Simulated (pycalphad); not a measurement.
# Freezing of Ti-Fe alloys with rising Fe

Source of the numbers: pycalphad with the COST 507 light-alloy database (1999); pressure 1 atm. These are 1990s assessments: newer ones move some temperatures and phases. Phase fractions are per mole of atoms.

Scheil-Gulliver runs (no diffusion in the solid, steps of 4 K) beside full equilibrium.

```json
[
 {"alloy": "Ti-22.67Fe (wt.%)", "liquidus (°C)": "1248", "Scheil, half solid (°C)": "1139", "Scheil, 80 % solid (°C)": "at the invariant end", "Scheil, invariant end (°C)": "1076", "liquid left at that end": "0.29", "equilibrium solidus (°C)": "1111"},
 {"alloy": "Ti-43.9Fe (wt.%)", "liquidus (°C)": "1267", "Scheil, half solid (°C)": "1108", "Scheil, 80 % solid (°C)": "at the invariant end", "Scheil, invariant end (°C)": "1076", "liquid left at that end": "0.47", "equilibrium solidus (°C)": "1076"},
 {"alloy": "Ti-82.63Fe (wt.%)", "liquidus (°C)": "1357", "Scheil, half solid (°C)": "at the invariant end", "Scheil, 80 % solid (°C)": "at the invariant end", "Scheil, invariant end (°C)": "1291", "liquid left at that end": "0.65", "equilibrium solidus (°C)": "1291"}
]
```
